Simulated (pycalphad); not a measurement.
Freezing of Cu-Mg alloys with rising Mg

Source of the numbers: pycalphad with the COST 507 light-alloy database (1999); pressure 1 atm. These are 1990s assessments: newer ones move some temperatures and phases. Amounts are mole fractions of atoms.

Scheil-Gulliver runs (no diffusion in the solid, steps of 4 K) beside full equilibrium.

| alloy | liquidus (K) | Scheil, half solid (K) | Scheil, 80 % solid (K) | Scheil, invariant end (K) | liquid left at that end | equilibrium solidus (K) |
|---|---|---|---|---|---|---|
| Cu-7.17Mg (at.%) | 1259 | 1158 | at the invariant end | 999 | 0.26 | 999 |
| Cu-14.35Mg (at.%) | 1130 | at the invariant end | at the invariant end | 999 | 0.60 | 999 |
| Cu-43.05Mg (at.%) | 1031 | 937 | at the invariant end | 825 | 0.34 | 825 |
